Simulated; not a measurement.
Job for the program: R-wB97M-V/def2-TZVPP on C4H10O (SMILES CCOCC).

Input for the program:
```yaml
crystal:
  periodic: [false, false, false]
  atoms:
    - {symbol: C, position_ang: [2.12965860, 0.23221674, -0.08606321]}
    - {symbol: C, position_ang: [0.81906287, 0.43179787, 0.66051927]}
    - {symbol: O, position_ang: [-0.02619918, -0.70799419, 0.58764193]}
    - {symbol: C, position_ang: [-0.83206721, -0.78318524, -0.58018845]}
    - {symbol: C, position_ang: [-2.12049194, 0.01545375, -0.44974000]}
    - {symbol: H, position_ang: [2.65836506, -0.63794594, 0.30515181]}
    - {symbol: H, position_ang: [2.77053720, 1.10939117, 0.03074768]}
    - {symbol: H, position_ang: [1.96402541, 0.07956095, -1.15397489]}
    - {symbol: H, position_ang: [0.29838563, 1.32295329, 0.28959016]}
    - {symbol: H, position_ang: [1.01307000, 0.59085638, 1.72290176]}
    - {symbol: H, position_ang: [-0.26634117, -0.45699150, -1.46132587]}
    - {symbol: H, position_ang: [-1.05937636, -1.84204167, -0.71711362]}
    - {symbol: H, position_ang: [-2.69423113, -0.33131955, 0.41068695]}
    - {symbol: H, position_ang: [-2.73331155, -0.10342198, -1.34647070]}
    - {symbol: H, position_ang: [-1.92108626, 1.08066994, -0.32041274]}
basis:
  gaussian:
    orbitals: def2-TZVPP
hamiltonian:
  xc: {name: wB97M-V}
scf: {lower_state_search: off}
```

It printed:

```
WARN dft: RAYON_NUM_THREADS=1 ignored (pool sized by the plan → 1); use --threads N
Functional definition: wB97M-V
these checks for a lower state are left out or cut short: stability, starts, cluster_reference, orbital_swaps, neighbouring_geometries, increment
integrals: 0.30 GiB planned
1461 factors; their error is unknown
integrals: 0.34 GiB planned
393 factors; integrals over basis functions are off by at most 1.0e-5 eV
mean field: 1.80 GiB planned
mean field evaluation 1: about -6351.6368 eV, gradient 5.1e1 eV
mean field evaluation 2: about -6354.1283 eV, gradient 4.0e1 eV
mean field evaluation 4: about -6357.2780 eV, gradient 2.5e0 eV
mean field evaluation 8: about -6357.3015 eV, gradient 6.7e-2 eV
mean field evaluation 16: about -6357.2689 eV, gradient 3.1e-5 eV
mean field -6357.26885753 eV, -233.6253214026 hartree, gradient 7.9e-6 eV, S^2 0.000000; 0 other end points of the search recorded, 0 dependent functions left out
reference -6357.26891018 eV, -233.6253233376 hartree; 21, 21 occupied and 274, 274 virtual orbitals, 1461 factors
Total energy: -6357.26891018 eV, -233.6253233376 hartree
Checks for a lower state left out: stability, starts, cluster_reference, orbital_swaps, neighbouring_geometries, increment
```

The run converged.

Cost: roughly 11 core-seconds.
